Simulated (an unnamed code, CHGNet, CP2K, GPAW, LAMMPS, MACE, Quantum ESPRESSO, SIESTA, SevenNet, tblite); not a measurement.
# Running liquid 54SiO2-18Na2O-14BaO-14ZnO (mol %) at 2500 K (76 atoms) with CP2K, part 2 of 2

How do the settings of CP2K change the result for liquid 54SiO2-18Na2O-14BaO-14ZnO (mol %) at 2500 K (76 atoms)? A plane-wave run serves as the yardstick.

Program: CP2K 2026.2; the method stands at each step. Banners, paths, timers and routine set-up lines are dropped from the logs unmarked, and long logs keep their key lines alone; longer cuts are marked.

So far. Step 2 (PBE, DZVP-MOLOPT-SR, 800/50 Ry, diagonalisation): Forces lie 6.3 % from the reference's.

### 3. PBE, SZV-MOLOPT-SR, 800/50 Ry, diagonalisation

Method: Kohn-Sham DFT, PBE, GTH-PBE pseudopotentials, Gaussian and plane waves, SZV-MOLOPT-SR-GTH, diagonalisation.

input.inp

```
&GLOBAL
  PROJECT cell
  RUN_TYPE ENERGY_FORCE
  PRINT_LEVEL LOW
&END GLOBAL
&FORCE_EVAL
  METHOD QS
  STRESS_TENSOR ANALYTICAL
  &DFT
    BASIS_SET_FILE_NAME BASIS_MOLOPT
    POTENTIAL_FILE_NAME GTH_POTENTIALS
    &MGRID
      CUTOFF 800
      REL_CUTOFF 50
      NGRIDS 5
    &END MGRID
    &QS
      EPS_DEFAULT 1.0E-12
    &END QS
    &SCF
      SCF_GUESS ATOMIC
      EPS_SCF 1.0E-06
      MAX_SCF 200
      ADDED_MOS 14
      &DIAGONALIZATION
        ALGORITHM STANDARD
      &END DIAGONALIZATION
      &SMEAR ON
        METHOD FERMI_DIRAC
        ELECTRONIC_TEMPERATURE [K] 580
      &END SMEAR
      &MIXING
        METHOD BROYDEN_MIXING
        ALPHA 0.3
        NBROYDEN 8
      &END MIXING
      &PRINT
        &RESTART OFF
        &END RESTART
      &END PRINT
    &END SCF
    &XC
      &XC_FUNCTIONAL PBE
      &END XC_FUNCTIONAL
    &END XC
    &PRINT
      &MULLIKEN ON
      &END MULLIKEN
      &LOWDIN ON
      &END LOWDIN
      &MO ON
        EIGENVALUES T
        OCCUPATION_NUMBERS T
        MO_INDEX_RANGE 237 260
        &EACH
          QS_SCF 0
        &END EACH
        ADD_LAST NUMERIC
      &END MO
    &END PRINT
  &END DFT
  &SUBSYS
    &CELL
      A 10.94803 0.00000 0.00000
      B 0.00000 10.94803 0.00000
      C 0.00000 0.00000 10.94803
    &END CELL
    &COORD
      Si 3.71905 2.64680 0.98806
      Si 9.59737 5.17951 0.53339
      Si 5.08667 7.51276 3.65774
      Si 5.86935 1.84726 8.52414
      Si 9.42713 7.36419 9.33035
      Si 10.03934 0.48237 2.13782
      Si 10.74407 6.97050 2.96560
      Si 1.59491 9.52895 1.97667
      Si 2.78014 9.66645 4.59981
      Si 4.81637 0.16685 10.50102
      Si 0.63422 2.21282 0.18524
      Si 3.15993 8.59924 10.47518
      Si 10.24714 1.15578 5.45059
      Si 1.76975 6.81471 8.64391
      Si 4.04836 4.74017 3.23733
      Na 0.83982 2.52987 7.66198
      Na 0.46507 9.27791 8.23894
      Na 7.52206 10.65659 8.61687
      Na 6.65783 8.32839 7.31832
      Na 9.05752 10.03672 7.14107
[... 52 atom lines left out ...]
      O 2.00261 6.44313 10.28261
      O 6.97543 2.36390 9.62814
      O 0.92171 8.09311 2.32460
      O 9.27681 6.35358 10.58904
    &END COORD
    &KIND Si
      BASIS_SET SZV-MOLOPT-SR-GTH-q4
      POTENTIAL GTH-PBE-q4
    &END KIND
    &KIND Na
      BASIS_SET SZV-MOLOPT-SR-GTH-q9
      POTENTIAL GTH-PBE-q9
    &END KIND
    &KIND Ba
      BASIS_SET SZV-MOLOPT-SR-GTH-q10
      POTENTIAL GTH-PBE-q10
    &END KIND
    &KIND Zn
      BASIS_SET SZV-MOLOPT-SR-GTH-q12
      POTENTIAL GTH-PBE-q12
    &END KIND
    &KIND O
      BASIS_SET SZV-MOLOPT-SR-GTH-q6
      POTENTIAL GTH-PBE-q6
    &END KIND
  &END SUBSYS
  &PRINT
    &FORCES ON
    &END FORCES
    &STRESS_TENSOR ON
    &END STRESS_TENSOR
  &END PRINT
&END FORCE_EVAL
```

Launch:

```
$ OMP_NUM_THREADS=2 cp2k.psmp -i input.inp > output.txt
```

Numbers of over 12 decimals in the logs are rounded to 6 here.

Log:

```text
CP2K| version string:                                       CP2K version 2026.2
 CP2K| Input file name                                                 input.inp
 GLOBAL| Basis set file name                                        BASIS_MOLOPT
 GLOBAL| Potential file name                                      GTH_POTENTIALS
[... lines left out ...]
 Number of electrons:                                                        496
[... lines left out ...]
  Step     Update method    Convergence         Total energy    Change
[... lines left out ...]
  *** SCF run converged in    31 steps ***
[... lines left out ...]
  Fermi energy:                                                 0.179437
  Total energy:                                             -1567.588626
  Total energy (extrapolated to T->0):                      -1567.586320
[... lines left out ...]
 MO| E(Fermi):            0.179437 a.u.          4.882733 eV
[... lines left out ...]
 ENERGY| Total FORCE_EVAL ( QS ) energy [hartree]          -1567.588626
[... lines left out ...]
 FORCES|      1 -2.38347300E-02 -4.19057365E-02 -2.04010768E-02   5.23487253E-02
 FORCES|      2  1.96324703E-01 -5.41361804E-02  2.01150552E-02   2.04642934E-01
 FORCES|      3  3.59603105E-02 -4.34130283E-02  1.02101938E-02   5.72894669E-02
[...]
FORCES|     75 -2.88865181E-02 -4.26238188E-02  1.11558338E-02   5.26846608E-02
 FORCES|     76 -1.43619510E-02  1.25346264E-01 -8.94195237E-02   1.54640883E-01
 FORCES| Sum     2.93634307E-02  1.03027805E-02 -2.37686027E-02
 FORCES| Total atomic force                                       3.91574363E-02
 STRESS| Analytical stress tensor [bar]
 STRESS|                        x                   y                   z
 STRESS|      x        2.20901477180E+05   9.47721636292E+03  -2.55756621625E+03
 STRESS|      y        9.47721636292E+03   2.05181745846E+05  -3.09679925371E+04
 STRESS|      z       -2.55756621625E+03  -3.09679925371E+04   1.83864765375E+05
 STRESS| 1/3 Trace                                             2.03315996134E+05
```

Numbers from this run, and their distance from the reference:

```
r.m.s. force component                  : 4.304 eV/Å
r.m.s. difference of force components   : 1515 meV/Å
longest difference of force vectors     : 4886 meV/Å
force difference over r.m.s. force      : 46.51 %
slope of forces against the reference's : 1.265
correlation of force components         : 0.9572
pressure                                : 20.33 GPa
pressure difference                     : 14.56 GPa
```

This is a coarse setting, run to see what it loses.

Against the first run (6.3 %), the force difference from the reference is 47 % (31 SCF steps against 21), with 338 basis functions against 1000: the smaller basis costs accuracy.

The forces add up to 2.0 eV/Å instead of zero, usually a sign of too coarse a grid.

### 4. The ladder

Differences are against the plane-wave reference, forces as r.m.s. over components; share is that over the reference's r.m.s. force, slope the least-squares factor from reference forces to these. Total energies of different programs have different zeros and aren't compared.

```
                                                         run  Δ force, r.m.s. (meV/Å)  share (%)  slope  Δ pressure (GPa)
                                                   reference                        -          -      -                 -
        CP2K PBE, DZVP-MOLOPT-SR, 800/50 Ry, diagonalisation                      205       6.29  0.967            -0.143
CP2K PBE, SZV-MOLOPT-SR, 800/50 Ry, diagonalisation (coarse)                     1515       46.5  1.265              14.6
```

Rows marked coarse were listed beforehand as settings not expected to be converged; some can still land near the reference.

Further runs of this program without a result: CP2K GFN1-xTB, diagonalisation (not converged).

### 5. Summary of results

* nearest in forces: CP2K PBE, DZVP-MOLOPT-SR, 800/50 Ry, diagonalisation, 6.3 %

In words: The PBE run in local orbitals, coarse settings apart, differs by 6.3 % (CP2K PBE, DZVP-MOLOPT-SR, 800/50 Ry, diagonalisation); basis, grid and potentials can all enter. Runs with settings chosen to be coarse differ by 47 % (CP2K PBE, SZV-MOLOPT-SR, 800/50 Ry, diagonalisation), their programs' other errors included. In pressure, CP2K PBE, SZV-MOLOPT-SR, 800/50 Ry, diagonalisation misses by +14.6 GPa, at the same functional. The potentials hold different valence shells: 528 electrons in the reference, 496 in CP2K with SZV-MOLOPT-SR; this bears on differences. The reference's pressure holds the uncorrected Pulay stress of its 60 Ry basis, so small pressure differences, and their order, may be the reference's own error. The frame stands for 2500 K, but pressures are static and levels are smeared at 580 K, under the temperature of the frame, which matters where levels are partly filled. The network of bonds at the start is that of the classical potential that made the cell, and needn't be the one that DFT or experiment would give. The reference's stress is far from hydrostatic: its diagonal is 7.8, 4.7, 4.8 GPa, compression counted positive. The electronic-structure runs sample only Γ, in a cell whose shortest periodic width is 11 Å. Spin–orbit coupling is left out, which matters for the levels of the heavy elements.

[Also dropped from logs without a mark: logging warnings of Python, and SIESTA's first energy breakdown and zero terms.]

[Logs are printed without paths, hosts, clocks, repeated set-up lines and the standing remarks that a program may print on its own settings, such as how far it seeks lower states.]

[Hosts, paths, dates, database ids (printed as entryN), source tags and the programs' standing remarks are cut or masked in the printed files.]

[This study's Quantum ESPRESSO runs used version 7.5.]
